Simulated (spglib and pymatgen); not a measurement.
**Ba(ErTe2)2 in Pnma**

Space group Pnma (No. 62); a = 13.744 Å, b = 4.452 Å, c = 16.173 Å, α = 90.00°, β = 90.00°, γ = 90.00°

```
atom  site  symmetry       x       y       z
----  ----  --------  ------  ------  ------
Ba      4c       .m.  0.2386  0.2500  0.6697
Er      4c       .m.  0.0809  0.2500  0.4032
Er      4c       .m.  0.0585  0.2500  0.8900
Te      4c       .m.  0.0275  0.7500  0.2843
Te      4c       .m.  0.3747  0.2500  0.0280
Te      4c       .m.  0.2958  0.2500  0.3417
Te      4c       .m.  0.0893  0.2500  0.0753
```

Question: Do the factor-group analysis of the Γ-point phonons.

Answer: Point group mmm, 28 atoms in the primitive cell, 84 modes. Γ = 14Ag + 7B1g + 14B2g + 7B3g + 7Au + 14B1u + 7B2u + 14B3u. Acoustic: B1u + B2u + B3u. IR active: 13B1u + 6B2u + 13B3u. Raman active: 14Ag + 7B1g + 14B2g + 7B3g. Silent: 7Au. (Labels as in phonopy's character tables, standard setting.)

The structure is the DFT-relaxed one (GGA, GGA+U or r2SCAN) of Materials Project entry mp-17928. Worked out with spglib and pymatgen to 0.01 Å.
